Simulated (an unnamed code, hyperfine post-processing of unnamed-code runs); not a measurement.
# A contact shift by hand: 23Na in NaLiFe2Si4O12

A spin-polarised calculation (DFT, r2SCAN, plane-wave PAW, default files (PAW set soft_2), collinear spin, scalar-relativistic; the unnamed code) with all Fe moments parallel (S = 2.5 each) puts a spin density ρ↑ − ρ↓ of 0.008917 e/Å³, counted along the moments, at one Na nucleus (3 Fe through links of 90 to 94° (4) and 101° (2)). Take g = 2, spin-only moments and Θ = 0 K (a pure Curie law); γ/2π of 23Na is 11.2688 MHz/T.

**Task.** Find the contact field, the hyperfine constant and the contact shift at 320 K and 380 K, supposing that the crystal is a paramagnet with these local moments at both.

1. A spin density ρ_s carries a moment density μB ρ_s, and the contact field is B_c = (2μ₀/3) μB ρ_s. For 1 e/Å³ that is 7.769 T, so B_c = 0.06928 T.

2. With H = A S·I summed over the ions, A = γB_c/(2πS) = 11.2688 × 0.06928 / 2.5 = 0.312 MHz.

3. In a field B0 the paramagnet reaches only a fraction of saturation, M/M_sat = g μB (S + 1) B0 / [3 k_B (T − Θ)]. At 320 K this is 4.8979e-03 per tesla, or 3.45 % at 7.05 T.

4. The shift is that fraction of B_c over B0, so B0 drops out: δ = 0.06928 × 4.8979e-03 × 10⁶ = 339 ppm at 320 K.

5. At 380 K it scales by (320 − Θ)/(380 − Θ) = 0.842, to 286 ppm.

6. The sign says that the spin at the nucleus is parallel to the Fe moments, as where half-filled orbitals delocalise onto the site. Over this level and the 2 others of the session's ladder with the same moment and an open gap (any hybrids aside), the field runs from 0.0693 to 0.233 T. Spin flips in this cell gave a rough Θ of -62 K, not relied on, which would scale the first shift by 0.84. Orbital and pseudocontact parts are not included.

Measured cost of this study's runs, whether or not they are used above (unnamed code, NaLiFe2Si4O12, 20 atoms), all on 4 threads of Arm Neoverse V1, shared host:

| run | level | k-mesh | cutoff | runs | wall time |
| --- | --- | --- | --- | --- | --- |
| relaxation of atoms and fields at the nuclei | r2SCAN, spin-polarised | 3×3×4 | 500 eV | 1 | 3.2 min |
| SCF and fields at the nuclei | r2SCAN, spin-polarised | 4×4×5 | 500 eV | 3 | 88 s to 2.5 min each |
| SCF and fields at the nuclei | PBEsol+U, spin-polarised | 4×4×5 | 420 eV | 1 | 48 s |
| SCF and fields at the nuclei | PBEsol, spin-polarised | 4×4×5 | 420 eV | 1 | 65 s |
| SCF and fields at the nuclei (altered settings) | r2SCAN, spin-polarised | 2×2×2 | 500 eV | 1 | 33 s |

[Hosts, paths, dates, database ids (printed as entryN), source tags and the programs' standing remarks are cut or masked in the printed files.]
